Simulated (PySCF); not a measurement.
Gas-phase reaction: MgH + HF = MgH2 + F

Energies from PySCF, thermal terms from the rigid-rotor harmonic-oscillator model, ideal gas at 1 bar. † marks an energy on the PBE0/def2-TZVP geometry and frequencies; other levels use their own. CCSD(T) freezes the core. 6-31G* has spherical d functions here. Open shells (unrestricted): MgH (multiplicity 2), F (multiplicity 2, electronic degeneracy 6); the rest are closed-shell singlets. Spin-orbit splitting is ignored; it lowers the true energy and changes the entropy of F. B3LYP is the form with VWN-RPA correlation. For Mg the outer core is correlated in a valence basis, which is rough. MgH2: computed as isolated molecules; such fragments, hydroxides, amides, oligomers or adducts are transient or little studied in the gas. CCSD(T) isn't extrapolated to the basis-set limit; its ΔH°(298 K) is 239.4 kJ in def2-SVP and 265.6 kJ in def2-TZVPP. The harmonic model lacks anharmonicity and excited electronic states, which grow with temperature; levels with a mode under 35 cm⁻¹ are left out.

ΔH° and ΔS° at 298 K: B3LYP/def2-TZVP† 261 kJ, -12 J/K; BLYP/def2-TZVP† 272 kJ, -12 J/K; CCSD(T)/def2-TZVPP† 266 kJ, -12 J/K; HF/6-31G* 141 kJ, -12 J/K.

Task: With the heat capacities included, give log10 K (1 bar) at 500, 1000, 1400, 1800, 2500 K from B3LYP/def2-TZVP†, BLYP/def2-TZVP†, CCSD(T)/def2-TZVPP†, HF/6-31G*.

Result: 
```csv
T (K),B3LYP/def2-TZVP†,BLYP/def2-TZVP†,CCSD(T)/def2-TZVPP†,HF/6-31G*
500,-27.8,-29.0,-28.3,-15.3
1000,-14.1,-14.7,-14.3,-7.8
1400,-10.0,-10.5,-10.2,-5.6
1800,-7.8,-8.1,-7.9,-4.3
2500,-5.5,-5.7,-5.6,-3.0
```
